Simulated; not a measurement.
**Optical spectrum of BiPO4 (P2_1/m) with electron-hole interaction**

How strongly are electron and hole bound in BiPO4 (P2_1/m), and what does that do to ε₂?

Program: an electronic-structure code. Level of theory: G0W0 and the Bethe-Salpeter equation on r2SCAN, plane waves, PAW. Results are calculated unless marked as measured.

## Step 1: Starting point

It takes space group P2_1/m (No. 11, monoclinic). The conventional cell has a = 4.709 Å, b = 7.073 Å, c = 4.871 Å, α = 90.00°, β = 96.24°, γ = 90.00°. Nearest to Bi lie 6 O at 2.18 to 2.51 Å. Nearest to P lie 4 O at 1.53 to 1.55 Å. Nearest to O lie 1 P at 1.55 Å and 1 Bi at 2.18 Å. Nearest to O lie 1 P at 1.53 Å and 1 Bi at 2.37 Å. Nearest to O lie 1 P at 1.54 Å and 2 Bi at 2.36 to 2.51 Å. Farther neighbours and most contacts between anions are not listed.

Geometry: measured cell, ions relaxed with r2SCAN. The runs that relaxed it are not among those shown. Spin-orbit coupling is left out unless a step names it.

## Step 2: The shift of the conduction bands

Now the one-shot GW correction: screening in the RPA, then the self-energy of the levels asked for. This step takes hard PAW files.

This step: G0W0 on r2SCAN, plane waves, PAW.

input.yaml reads:

```yaml
crystal:
  lattice:
    - [4.709, 0.0, 0.0]
    - [0.0, 7.073, 0.0]
    - [-0.5294454425, 0.0, 4.8421409029]
  atoms:
    - { symbol: Bi, position: [0.1651386475, 0.75, 0.1373473353] }
    - { symbol: Bi, position: [0.8348613525, 0.25, 0.8626526647] }
    - { symbol: P, position: [0.3076936841, 0.25, 0.3743770465] }
    - { symbol: P, position: [0.6923063159, 0.75, 0.6256229535] }
    - { symbol: O, position: [0.2364312772, 0.25, 0.6771670798] }
    - { symbol: O, position: [0.7635687228, 0.75, 0.3228329202] }
    - { symbol: O, position: [0.3654192407, 0.75, 0.6056673869] }
    - { symbol: O, position: [0.6345807593, 0.25, 0.3943326131] }
    - { symbol: O, position: [0.175100341, 0.4203599195, 0.2096468278] }
    - { symbol: O, position: [0.824899659, 0.9203599195, 0.7903531722] }
    - { symbol: O, position: [0.824899659, 0.5796400805, 0.7903531722] }
    - { symbol: O, position: [0.175100341, 0.0796400805, 0.2096468278] }
kpoints:
  mp_grid: { grid: [4, 4, 4] }
hamiltonian:
  xc: r2scan
  pseudopotentials: { kind: paw, source: dft }
scf:
  occupations: { method: fixed }
gw:
  n_empty_bands: 1114
  ecut_chi: 210.0
  qp_bands: [v4, c4]
  qp_kpoints: band_edges
  screening: { model: contour_deformation }
```

On the command line:

```bash
$ dft run input.yaml --threads 16 --pin off --max-ram 82944MiB --backend cuda --events-out ev --progress --plain --runs-dir out --devices 1 --max-vram 78GiB
```

Numbers of over 12 decimals in the logs are rounded to 6 here.

Log:

```text
GPUs: using 1 of 1 available (devices: 1).
Engine: dft, aarch64-unknown-linux-gnu
Pseudopotentials: kind: paw
Pseudopotential: Bi, paw, valence charge 23, recommended cutoff 500 eV (normal), Bi.paw
Pseudopotential: P, paw, valence charge 5, recommended cutoff 600 eV (normal), P.paw
Pseudopotential: O, paw, valence charge 6, recommended cutoff 1050 eV (meta_gga), O.paw
Functional definition: r2SCAN
  parameter k0 = 0.174
  parameter k1 = 0.065
  parameter a1 = 4.9479
  exchange = r2scan_x(k0 = k0, k1 = k1, a1 = a1)
  correlation = r2scan_c
[...]
Crystal: 12 atoms, lattice volume = 161.276 Å³
Basis set: ecut = 1050 eV, 12457 PW (Γ), exchange–correlation on 240×360×240 points (64 copies of the dense FFT grid, shifted against one another)
Bands: 64, of which v1, the nominal top of the filled ones, is band 52 counted from 1 (51 counted from 0)
Symmetry: 4 space group operations
Space group: P21/m (ITA 11), of the structure as read, at distance tolerance 5.4e-5 Å
k-points: 30 of 64
Non-local potential: Bi, projectors of the file, l = 0: 3, l = 1: 3, l = 2: 3, l = 3: 2
Non-local potential: P, projectors of the file, l = 0: 2, l = 1: 2, l = 2: 1
Non-local potential: O, projectors of the file, l = 0: 2, l = 1: 2, l = 2: 1
PAW form: soft (Blöchl's): semilocal exchange-correlation on the pseudo side does not see the compensation charge
PAW frozen core: Bi, regenerated for the run's functional (the file was generated under x = pbe(κ = 0.804, μ = 0.219515), c = pbe(β = 0.066725))
PAW frozen core: P, regenerated for the run's functional (the file was generated under x = pbe(κ = 0.804, μ = 0.219515), c = pbe(β = 0.066725))
[...]
SCF iter   6: F=—  HF=-38242.501029 eV  |F-HF|=—  |Δ(HF+E_count)|=   4.89e-4  Δρ=3.58e-4  dr2=1.52e-4  dr2_τ=8.88e-5  ethr=5.05e-7  ⟨swp⟩=2.0  Hψ=3360  notcnv=0  defer=300
SCF iter   7: F=—  HF=-38242.501022 eV  |F-HF|=—  |Δ(HF+E_count)|=   6.95e-6  Δρ=1.50e-4  dr2=2.69e-5  dr2_τ=1.85e-5  ethr=1.46e-7  ⟨swp⟩=2.1  Hψ=2765  notcnv=0  defer=262
SCF iter   8: F=—  HF=-38242.501020 eV  |F-HF|=—  |Δ(HF+E_count)|=   2.57e-6  Δρ=2.69e-5  dr2=1.14e-6  dr2_τ=1.27e-7  ethr=2.59e-8  ⟨swp⟩=2.0  Hψ=2485  notcnv=0  defer=201
SCF iter   9: F=-38242.501020 eV  HF=-38242.501020 eV  |F-HF|=1.09e-8  |Δ(HF+E_count)|=   5.77e-7  Δρ=6.43e-6  dr2=6.34e-8  dr2_τ=1.42e-8  ethr=9.62e-11  ⟨swp⟩=13.0  Hψ=10125  notcnv=0
SCF 1 converged in 9 iterations: F = -38242.501020 eV  dr2 = 6.34e-8
[...]
SCF converged after 9 iterations
[...]
22    56     13.2729   -11.2738    -3.9492   -15.9328  0.8242    13.9872    13.9827  root
    23    49      6.0113   -24.3384     2.7038   -20.7480  0.7913     5.1166     5.1247  root
    23    50      6.0147   -26.4077     4.2893   -21.1458  0.7697     5.0299     5.0420  root
    23    51      6.3659   -26.5341     4.2794   -21.2937  0.7690     5.3931     5.4049  root
    23    52      6.5373   -26.8035     4.3207   -21.5114  0.7712     5.5543     5.5659  root
    23    53     12.3005   -11.0871    -3.7541   -15.5291  0.8287    12.9923    12.9885  root
    23    54     12.5665   -11.2969    -3.7391   -15.7456  0.8252    13.2804    13.2761  root
    23    55     12.8559   -11.6286    -3.8410   -16.1693  0.8256    13.5597    13.5556  root
[...]
29    53     12.3413   -10.8116    -3.7314   -15.1911  0.8318    12.9926    12.9893  root
    29    54     12.3413   -10.8116    -3.7314   -15.1911  0.8318    12.9926    12.9893  root
    29    55     12.7259   -11.3286    -3.8748   -15.9249  0.8262    13.4519    13.4474  root
    29    56     12.7259   -11.3286    -3.8748   -15.9249  0.8262    13.4519    13.4474  root
```

The job ended after 4.7 min (1 × NVIDIA GB200 (shared by 2 runs) with 16 threads of Arm Neoverse V2, shared host; peak memory 17 GiB).

In the SCF lines HF is the Harris–Foulkes energy and dr2 the Hartree energy of the density residual, in eV; the loop may stop once dr2 is under the threshold and the program's other checks hold. Hψ counts applications of the Hamiltonian.

Numbers from this step:

| Property | Result |
| --- | --- |
| bands summed | 1166 |
| RPA ε∞ on this mesh (eigenvalues) | 3.350, 3.463, 3.758 |
| plane waves in the screening matrix | 1121 |
| q-points in the mesh | 64 |
| G0W0 gap on the mesh | 5.869 eV |
| k of the valence top | 0, -0.5, -0.5 |
| k of the conduction bottom | 0, 0, -0.5 |
| starting gap on the mesh | 4.513 eV |
| Z at the valence top | 0.7906 |
| Z at the conduction bottom | 0.8418 |
| least direct G0W0 gap on the computed points | 6.166 eV |

The gap on the mesh goes from 4.51 eV to 5.87 eV, a correction of +1.36 eV. Between the two edge states, bare exchange in place of the xc potential would open the gap by 7.83 eV, and correlation takes back 6.48 eV.

The least gap on the mesh changes by +1.356 eV and the levels at the start's least direct gap part by 1.387 eV; the latter is taken as a rigid shift (scissors) of the empty bands in the next step. The G0W0 run used hard PAW files, the next step default PAW.

## Step 3: Excitons and spectrum

Optical absorption needs the electron-hole interaction, solved here in a basis of vertical transitions on the mesh. The screening is rebuilt for this mesh, statically, with 262 empty bands and 150 eV, which need not match the G0W0 run that gave the shift.

This step: Bethe-Salpeter equation with static RPA screening on r2SCAN, plane waves, PAW.

input.yaml: that of step 2 with these lines changed.

```diff
@@ -19,6 +19,5 @@
 kpoints:
-  mp_grid: { grid: [4, 4, 4] }
+  mp_grid: { grid: [6, 4, 6] }
 hamiltonian:
   xc: r2scan
-  pseudopotentials: { kind: paw, source: dft }
 scf:
@@ -26,6 +25,14 @@
 gw:
-  n_empty_bands: 1114
-  ecut_chi: 210.0
-  qp_bands: [v4, c4]
-  qp_kpoints: band_edges
-  screening: { model: contour_deformation }
+  n_empty_bands: 262
+  ecut_chi: 150
+  qp_bands: [v1, c1]
+  qp_kpoints: []
+  bse:
+    transition_bands: [v14, c6]
+    qp_source: scissors
+    spin: both
+    broadening: 0.15
+    e_max: 10
+    de: 0.1
+    n_excitons: 12
+    scissors: 1.387
```

Log:

```text
GPUs: using 1 of 1 available (devices: 1).
[...]
device memory: the entry about to start is reckoned to put 6.7 GiB on a device that reports 170.8 GiB free (of which the cap on the GPU budget leaves the run 78.0 GiB)
GPU FFT provider: cuFFT
GPU libraries: cuBLAS 13.8.1, cuFFT 12.4.0, cuSOLVER 12.3.2
GPU matrix products: emulated (plane waves: as basis.precision tells), large ones in fixed point in workspaces of 1.00 GiB
Crystal: 12 atoms, lattice volume = 161.276 Å³
Basis set: ecut = 500 eV, 4095 PW (Γ), exchange–correlation on 144×216×144 points (64 copies of the dense FFT grid, shifted against one another)
Bands: 56, of which v1, the nominal top of the filled ones, is band 44 counted from 1 (43 counted from 0)
[... 1 set-up line left out ...]
[...]
k-points: 60 of 144
[...]
GPU buffer pool allocated for 69984 grid points (all kernels)
GPU transforms: local potential and band sums: pruned to the plane-wave sphere, on 36×54×36
[...]
SCF iter   1: F=—  HF=-30893.147148 eV  |F-HF|=—  |Δ(HF+E_count)|=         —  Δρ=7.89e-3  dr2=9.82e-2  dr2_τ=9.78e-1  ethr=1.77e-3  ⟨swp⟩=5.0  Hψ=13196  notcnv=0  defer=544
[...]
SCF iter   8: F=-30893.391431 eV  HF=-30893.391431 eV  |F-HF|=3.25e-9  |Δ(HF+E_count)|=   2.77e-8  Δρ=2.40e-6  dr2=1.11e-8  dr2_τ=3.22e-10  ethr=1.14e-10  ⟨swp⟩=14.3  Hψ=15883  notcnv=0
SCF 1 converged in 8 iterations: F = -30893.391431 eV  dr2 = 1.11e-8
[...]
NSCF: frozen V_eff on 60 k-points, pencils in batches of 32, up to order 224
the band table was solved once the SCF had ended and its energy, with any forces and stress, was formed, with the checks that follow a solve (14070 applications of the Hamiltonian). They found nothing against the state; the energy, forces and stress were not computed again (output.eigenvalues in the input reference)
concurrent solve slots: 15 of 16 are kept, ahead of what memory takes: no pass of the eigensolver takes more rounds on 15
[...]
NSCF: frozen V_eff on 60 k-points
G₀W₀ screening: q 1/60
[... further progress lines ...]
BSE kernel: spin channel 1/2
BSE solve: spin channel 1/2
BSE kernel: spin channel 2/2
BSE solve: spin channel 2/2
[...]
SCF converged after 8 iterations
Free energy (F): -30893.391431 eV
[...]
Internal energy: -30893.391431 eV  (E = F + TS)
E sigma→0 (E₀):  -30893.391431 eV
Fermi energy:    6.252305 eV
[...]
--- Band table (eV; the first three rows and the last of 60) ---
  k-point 0: bands = [... 40 lower, 5.0640, 5.0728, 5.1794, 5.5147, 11.8150, 12.2761, 12.8924, 13.1110, ... 8 higher]
  k-point 1: bands = [... 40 lower, 5.1104, 5.1604, 5.3041, 5.4964, 11.7793, 12.3288, 12.5994, 12.7247, ... 8 higher]
  k-point 2: bands = [... 40 lower, 5.3275, 5.4512, 5.6090, 5.6283, 11.2510, 11.8122, 12.3952, 12.4907, ... 8 higher]
  k-point 59: bands = [... 40 lower, 5.7520, 5.7520, 5.7998, 5.7998, 11.7499, 11.7499, 12.1344, 12.1344, ... 8 higher]
--- G₀W₀: static screening alone, 144 q-points, 262 empty bands' worth ---
  eigenvalues of the whole cell's RPA ε∞ on this k-mesh (on a slab, of 1 + 4πα/V) = 3.3512, 3.4676, 3.7548; static W/v taken at q = 0 is 0.284352
  no quasiparticle row is asked (gw.qp_kpoints: []): no self-energy is formed
--- BSE, the full Hamiltonian: transition bands 31..50 (1-based), QP source scissors Δ = 1.3870 eV, η = 0.1500 eV ---
  direct gap over the transition bands E_g = 6.1601 eV
  independent-particle ε₂ (isotropic): the first peak in photon energy that reaches 0.5 of the largest value on the photon grid stands at 7.7000 eV
  singlet: D = 12096 transitions (at most N_k N_v N_c = 144·14·6), matrices of 585.26 MB by symmetry, their asymmetry as assembled 4.63e-10
    solver: dense (12096 poles)
    ε₂ (isotropic): the first peak in photon energy that reaches 0.5 of the largest value on the photon grid stands at 5.7000 eV
    lowest excitons Ω (binding E_g − Ω): Ω1 = 5.5758 eV (0.5842 eV) Ω2 = 5.6461 eV (0.5140 eV) Ω3 = 5.6841 eV (0.4760 eV)
  triplet (exchange-off; dark — its exciton energies are the physical product): D = 12096 transitions (at most N_k N_v N_c = 144·14·6), matrices of 585.26 MB by symmetry, their asymmetry as assembled 4.63e-10
    solver: dense (12096 poles)
[...]
```

It took 71 s on 1 × NVIDIA GB200 (shared by 2 runs) with 16 threads; peak memory 5.8 GiB.

Numbers from this step:

```yaml
rpa_eps_infinity_on_this_mesh_eigenvalues: 3.351, 3.468, 3.755
lowest_singlet_exciton: 5.576 eV
binding_of_the_lowest_state_below_the_direct_gap: 0.5842 eV
first_strong_exciton_over_a_fiftieth_of_the_strongest_listed: 5.646 eV
direct_gap_of_the_transition_levels: 6.160 eV
transitions_in_the_window: 12096
lowest_triplet_exciton: 5.377 eV
triplet_binding: 0.7826 eV
```

The binding is 1.4 times the screened Coulomb term of one mesh cell (0.41 eV), so it is not shown settled.

The lowest singlet stands at 5.576 eV, 0.584 eV under the least direct gap on its mesh.

Singlet. Exciton lines, with heights relative to the strongest:

| position (eV) | label | weight, relative |
| --- | --- | --- |
| 5.576 | binding 0.584 eV | 0.0 |
| 5.646 | binding 0.514 eV | 100 |
| 5.684 | binding 0.476 eV | 0.0 |
| 5.699 | binding 0.461 eV | 21 |
| 5.772 | binding 0.388 eV | 53 |
| 5.773 | binding 0.387 eV | 2.0 |
| 5.783 | binding 0.377 eV | 0.0 |
| 5.839 | binding 0.321 eV | 0.0 |
| 5.869 | binding 0.291 eV | 0.0 |
| 5.879 | binding 0.281 eV | 0.0 |
| 5.935 | binding 0.225 eV | 29 |
| 5.947 | binding 0.213 eV | 11 |

Labels count from the least direct gap. A state built on deeper or higher bands can be bound though it lies near or above that gap.

The ε₂ has structure finer than the step of the table below, so its rows give means over 0.5 eV, whole bins alone (the curve runs from 0 to 10 eV). Peaks (eV: height): BSE xx 5.80: 5.19, 6.70: 5.98; BSE yy 6.20: 9.98; BSE zz 5.70: 8.48; no interaction, no local fields xx 8.80: 6.22; no interaction, no local fields yy 8.20: 5.53.

Lorentzian half-width 0.15 eV; transition window only. Limits: finite bands, cutoff and mesh; no spin-orbit coupling; exciton not shown settled in the k mesh. ε₂ against photon energy; means over each step:

| photon energy (eV) | BSE xx | BSE yy | BSE zz | no interaction, no local fields xx | no interaction, no local fields yy | no interaction, no local fields zz |
| --- | --- | --- | --- | --- | --- | --- |
| 0.5 | 0.00484 | 0.00511 | 0.00551 | 0.00287 | 0.00272 | 0.00324 |
| 1.0 | 0.0100 | 0.0106 | 0.0114 | 0.00588 | 0.00558 | 0.00664 |
| 1.5 | 0.0160 | 0.0169 | 0.0183 | 0.00918 | 0.00871 | 0.0104 |
| 2.0 | 0.0233 | 0.0248 | 0.0269 | 0.0130 | 0.0123 | 0.0147 |
| 2.5 | 0.0328 | 0.0352 | 0.0385 | 0.0175 | 0.0166 | 0.0200 |
| 3.0 | 0.0462 | 0.0501 | 0.0553 | 0.0232 | 0.0220 | 0.0268 |
| 3.5 | 0.0668 | 0.0732 | 0.0822 | 0.0306 | 0.0292 | 0.0358 |
| 4.0 | 0.102 | 0.114 | 0.132 | 0.0410 | 0.0391 | 0.0489 |
| 4.5 | 0.177 | 0.197 | 0.247 | 0.0564 | 0.0538 | 0.0693 |
| 5.0 | 0.413 | 0.440 | 0.686 | 0.0819 | 0.0777 | 0.106 |
| 5.5 | 2.49 | 2.15 | 4.90 | 0.132 | 0.123 | 0.191 |
| 6.0 | 3.87 | 7.88 | 5.11 | 0.292 | 0.245 | 0.643 |
| 6.5 | 4.85 | 5.62 | 3.90 | 1.18 | 0.805 | 2.12 |
| 7.0 | 5.63 | 3.33 | 4.03 | 2.72 | 2.80 | 3.71 |
| 7.5 | 4.77 | 3.07 | 3.89 | 3.28 | 4.84 | 3.98 |
| 8.0 | 3.69 | 2.53 | 2.85 | 4.72 | 5.07 | 3.98 |
| 8.5 | 2.40 | 2.09 | 2.39 | 5.87 | 4.93 | 5.40 |
| 9.0 | 1.71 | 1.30 | 2.16 | 5.70 | 3.77 | 5.06 |
| 9.5 | 1.18 | 0.725 | 1.61 | 4.10 | 3.41 | 4.02 |

## Step 4: Results

- direct gap of the transition levels: 6.160 eV
- lowest singlet exciton: 5.576 eV (not shown settled in the k mesh)
- binding of the lowest state below the direct gap: 0.584 eV (not shown settled in the k mesh)
- first strong exciton (over a fiftieth of the strongest listed): 5.646 eV (not shown settled in the k mesh)
- lowest triplet exciton: 5.377 eV (not shown settled in the k mesh)
- BSE settings: 6×4×6 mesh, bands v14 to c6, scissors 1.387 eV, screening to 150 eV, broadening 0.15 eV
- known limits: not at the basis limit; no spin-orbit coupling

In words: The lowest singlet lies at 5.576 eV, 0.584 eV below the direct gap of 6.160 eV; it is dark (under 2 % of the strongest listed), and the first strong state is at 5.646 eV. The lowest triplet lies 198 meV below the lowest singlet, which need not be its partner. Averaged over the axes and within the window, the tallest peak of ε₂ lies at 8.5 eV without the electron-hole interaction and at 6.1 eV with it (not always the same feature), and its height goes from 5.5 to 6.0; the share of the area under ε₂ that lies below the direct gap goes from 2 % (broadening alone) to 28 %. One cell of this mesh carries a screened Coulomb term of about 0.41 eV (Madelung constant of a cube times e² over ε∞ and the supercell's size, a rough estimate for this lattice), and the binding is 1.4 times that, so this mesh alone does not show it settled. A rigid shift treats all transitions alike. In the G0W0 table the openings from the upper filled bands to the empty bands at the same k run from +1.37 to +1.78 eV (median +1.62), where the shift is +1.39 eV, so peaks stand off by such differences. Screening is static and electronic alone, with no phonons, and the spectrum holds only transitions inside the band window. Where an edge is built on 6p states of lead, bismuth or thallium, scalar-relativistic gaps usually stand too wide, by a few tenths to over one eV. The many-body steps are scalar-relativistic: spin-orbit coupling is not in them.

[Paths, hosts, dates, memory and timing lines, banners, echoed tables and standing remarks are left out of the program output.]

[Logs are printed without paths, hosts, clocks, repeated set-up lines and the standing remarks that a program may print on its own settings, such as how far it seeks lower states.]

[Runs of the session that timed out or met a known fault of the program may be left out.]

[Cells called generated may have been cut or substituted from an entry of the Crystallography Open Database or the Materials Project.]

[Hosts, paths, dates, database ids (printed as entryN), source tags and the programs' standing remarks are cut or masked in the printed files.]
